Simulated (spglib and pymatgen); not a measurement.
Simulated powder pattern, Cu Kα1, λ = 1.54056 Å (kinematic, ideal powder, no thermal factors, no anomalous dispersion; the 14 strongest lines at most, above 1 %, up to 2θ = 90°):

```json
[
 {"2θ (°)": "26.97", "I/Imax (%)": "100"},
 {"2θ (°)": "44.69", "I/Imax (%)": "22"},
 {"2θ (°)": "44.79", "I/Imax (%)": "22"},
 {"2θ (°)": "44.83", "I/Imax (%)": "22"},
 {"2θ (°)": "52.94", "I/Imax (%)": "14"},
 {"2θ (°)": "53.01", "I/Imax (%)": "14"},
 {"2θ (°)": "53.19", "I/Imax (%)": "14"},
 {"2θ (°)": "65.43", "I/Imax (%)": "3.4"},
 {"2θ (°)": "71.75", "I/Imax (%)": "5.0"},
 {"2θ (°)": "71.91", "I/Imax (%)": "5.2"},
 {"2θ (°)": "71.96", "I/Imax (%)": "5.1"},
 {"2θ (°)": "82.41", "I/Imax (%)": "6.4"},
 {"2θ (°)": "82.49", "I/Imax (%)": "5.8"},
 {"2θ (°)": "82.72", "I/Imax (%)": "6.5"}
]
```

Question: Which structure gives this pattern?
A) Zn2InCuS4, I-42m (No. 121), a = b = 5.5092 Å, c = 11.0269 Å, α = β = γ = 90.00°
B) InCuSeS, I2₁2₁2₁ (No. 24), a = 5.7008 Å, b = 5.7263 Å, c = 11.4710 Å, α = β = γ = 90.00°
C) In2CuAsSe2, I-4m2 (No. 119), a = b = 4.2528 Å, c = 17.8212 Å, α = β = γ = 90.00°
D) GaCuSeS, I2₁2₁2₁ (No. 24), a = 5.4710 Å, b = 5.4782 Å, c = 10.8678 Å, α = β = γ = 90.00°

Answer: B, InCuSeS, I2₁2₁2₁ (No. 24), a = 5.7008 Å, b = 5.7263 Å, c = 11.4710 Å, α = β = γ = 90.00°

Other candidates: GaCuSeS, DFT-relaxed, Materials Project mp-1224872; In2CuAsSe2, DFT-relaxed, Materials Project mp-1223937; Zn2InCuS4, DFT-relaxed, Materials Project mp-1215696.

Coordinates from mp-1224400 of the Materials Project (computed, not measured). (spglib and pymatgen; tolerance 0.01 Å.)
